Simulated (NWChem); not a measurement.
A series in which one site is exchanged, each optimised at PBE0/def2-SVP with NWChem, gas phase unless a solvent is named. All stand in one matching conformer (torsions within 35°), which need not be the lowest. This build's default masses of Se (78.918 u) and Br (79.917 u) are each other's, which moves their modes by up to 0.6 %.

A: OB(/C=C\F)O (C$_{2}$H$_{4}$BFO$_{2}$; site = F)
B: OB(O)/C=C\Cl (C₂H₄BClO₂; site = Cl)
C: OB(O)/C=C\Br (C2H4BBrO2; site = Br)

```csv
quantity,A,B,C
"dipole (D), PBE0/def2-SVP",3.68,(withheld),3.36
"orbital gap (eV), PBE0/def2-SVP",7.29,(withheld),6.56
"highest harmonic frequency (cm⁻¹), PBE0/def2-SVP",3956,3955,3955
"static polarisability, PBE/def2-SVPD (bohr³)",49.9,(withheld),72.0
"lowest singlet excitation, PBE/def2-SVPD, TDA (eV)",5.95,(withheld),5.14
```

**Question.** Fill in the missing entries.

**Answer.** 
- dipole (D), PBE0/def2-SVP, B: 3.49
- orbital gap (eV), PBE0/def2-SVP, B: 6.77
- static polarisability, PBE/def2-SVPD (bohr³), B: 63.9
- lowest singlet excitation, PBE/def2-SVPD, TDA (eV), B: 5.46
